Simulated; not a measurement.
A run for the program: U-CAM-B3LYP/def2-TZVPP on CdN, 2S+1 = 4, a spin state set in the input, which need not be the lowest, a point of a bond scan (R = 2.365 Å). Elements past Kr take the def2 small-core potentials; no spin–orbit coupling.

Input for the program:
```yaml
crystal:
  periodic: [false, false, false]
  atoms:
    - {symbol: Cd, position_ang: [0.00000000, 0.00000000, 0.00000000]}
    - {symbol: N, position_ang: [0.00000000, 0.00000000, 2.36477100]}
basis:
  gaussian:
    orbitals: def2-TZVPP
    pivot_positions_ang: [[0.00000000, 0.00000000, 0.00000000], [0.00000000, 0.00000000, 2.36477100]]
hamiltonian:
  xc: {name: CAM-B3LYP}
magnetization: {spin_polarized: true, initial_magnetization: 3}
output: {forces: true, orbitals: {seedname: ./end}}
```

Program output:

```
WARN dft: RAYON_NUM_THREADS=2 ignored (pool sized by the plan → 2); use --threads N
Functional definition: CAM-B3LYP
integrals: 0.02 GiB planned
542 factors; their error is unknown
integrals: 0.05 GiB planned
108 factors; integrals over basis functions are off by at most 1.8e-5 eV
mean field: 0.31 GiB planned
mean field evaluation 1: about -6048.2506 eV, gradient 1.8e1 eV
mean field evaluation 2: about -6047.3465 eV, gradient 2.4e1 eV
mean field evaluation 4: about -6050.0351 eV, gradient 1.1e0 eV
mean field evaluation 8: about -6050.0463 eV, gradient 5.1e-2 eV
mean field evaluation 16: about -6050.1112 eV, gradient 6.2e-5 eV
mean field -6050.11123953 eV, -222.3374871399 hartree, gradient 8.4e-6 eV, S^2 3.777373; 0 other end points of the search recorded, 0 dependent functions left out
the calculation of the forces begins
reference -6050.11132497 eV, -222.3374902798 hartree; 15, 12 occupied and 72, 75 virtual orbitals, 542 factors
Total energy: -6050.11132497 eV, -222.3374902798 hartree
Atom 0 at     0.000000     0.000000     0.000000 Å, force    -0.000000    -0.000000    -0.004114 eV/Å
Atom 1 at     0.000000     0.000000     2.364771 Å, force     0.000000     0.000000     0.004114 eV/Å
Dipole moment:     0.000000    -0.000000    -0.244943 e Å
```

Self-consistency was reached.

Cost: very roughly 2.2 core-seconds.
